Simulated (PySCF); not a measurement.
Gas-phase reaction: ZrCl₄ + O₂ + 2 F₂ → ZrO₂ + 4 ClF

Energies from PySCF (xtb for GFN2), thermal terms from the rigid-rotor harmonic-oscillator model, ideal gas at 1 bar. † marks an energy on the PBE0/def2-TZVP geometry and frequencies; other levels use their own. MP2 and CCSD(T) freeze the core. Open shells (unrestricted): O₂ (multiplicity 3); the rest are closed-shell singlets. GFN2 has no spin-polarisation term. B3LYP is the form with VWN-RPA correlation. Zr: scalar-relativistic def2 core potential, no spin-orbit coupling. MP2 isn't extrapolated to the basis-set limit. CCSD(T) isn't extrapolated to the basis-set limit. Warning, large T1 diagnostic: ZrO₂ (CCSD(T)/def2-TZVPP†).

```csv
level,"ΔH°(298 K), kJ"
B3LYP/def2-TZVP†,370
BLYP/def2-TZVP†,…
CCSD(T)/def2-TZVPP†,401
GFN2-xTB,…
MP2/def2-SVP†,449
MP2/def2-TZVPP†,340
PBE/def2-SVP,…
PBE/def2-TZVP†,360
PBE0/def2-SVP†,528
PBE0/def2-TZVP,…
```

What belongs in the gaps?


- BLYP/def2-TZVP†, ΔH°(298 K), kJ: 333
- GFN2-xTB, ΔH°(298 K), kJ: 353
- PBE/def2-SVP, ΔH°(298 K), kJ: 479
- PBE0/def2-TZVP, ΔH°(298 K), kJ: 407
